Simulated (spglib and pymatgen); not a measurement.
## Ti(PS3)2: one structure

This cell was written in a non-standard basis with a shifted origin.

```
Ti(PS3)2
1.0
   -3.95214     0.00000   -10.59324
    0.00000     5.61136    10.59324
    7.90429     0.00000     0.00000
P S Ti
4 12 2
Direct
  0.58761   0.61062   0.97269
  0.33729   0.86030   0.59753
  0.33729   0.36030   0.62989
  0.58761   0.11062   0.50505
  0.67457   0.55168   0.17269
  0.54213   0.41924   0.57579
  0.34073   0.53142   0.96068
  0.94243   0.44424   0.77332
  0.02487   0.02668   0.56454
  0.34073   0.03142   0.27018
  0.54213   0.91924   0.85647
  0.24881   0.43950   0.47422
  0.24881   0.93950   0.66472
  0.02487   0.52668   0.35046
  0.94243   0.94424   0.05924
  0.67457   0.05168   0.39201
  0.13615   0.48546   0.63814
  0.13615   0.98546   0.38814
```

Q: Find the space group, the conventional cell and the occupied Wyckoff positions.

A: Orthorhombic, point group mm2, Pearson symbol oF72; the primitive cell holds 18 atoms. Sites, in one of the equivalent choices of origin:

Space group Fdd2 (No. 43); a = 7.9043 Å, b = 11.2227 Å, c = 21.1865 Å, α = β = γ = 90.00°

```json
[
 {"atom": "Ti", "site": "8a", "symmetry": "..2", "x": "0.0000", "y": "0.0000", "z": "0.3992"},
 {"atom": "P", "site": "16b", "symmetry": "1", "x": "0.1088", "y": "0.0626", "z": "0.5624"},
 {"atom": "S", "site": "16b", "symmetry": "1", "x": "0.0180", "y": "0.2294", "z": "0.5730"},
 {"atom": "S", "site": "16b", "symmetry": "1", "x": "0.2202", "y": "0.0230", "z": "0.4785"},
 {"atom": "S", "site": "16b", "symmetry": "1", "x": "0.0153", "y": "0.2169", "z": "0.3853"}
]
```

Coordinates from mp-13666 of the Materials Project (computed, not measured). (spglib and pymatgen; tolerance 0.01 Å.)
